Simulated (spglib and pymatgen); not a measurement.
CdBr2 in P6₃mc

Space group P6₃mc (No. 186); a = b = 4.020 Å, c = 12.936 Å, α = β = 90.00°, γ = 120.00°

```json
[
 {"atom": "Cd", "site": "2b", "symmetry": "3m.", "x": "0.3333", "y": "0.6667", "z": "0.3750"},
 {"atom": "Br", "site": "2a", "symmetry": "3m.", "x": "0.0000", "y": "0.0000", "z": "0.2541"},
 {"atom": "Br", "site": "2b", "symmetry": "3m.", "x": "0.6667", "y": "0.3333", "z": "0.4959"}
]
```

Question: Generate every atomic position in the conventional cell.

Answer: 6 atoms, in fractional coordinates:

| atom | x | y | z |
|---|---|---|---|
| Cd | 0.3333 | 0.6667 | 0.3750 |
| Cd | 0.6667 | 0.3333 | 0.8750 |
| Br | 0.0000 | 0.0000 | 0.2541 |
| Br | 0.0000 | 0.0000 | 0.7541 |
| Br | 0.3333 | 0.6667 | 0.9959 |
| Br | 0.6667 | 0.3333 | 0.4959 |

Structure: Materials Project mp-27934, relaxed with DFT. By spglib and pymatgen, symprec 0.01 Å.
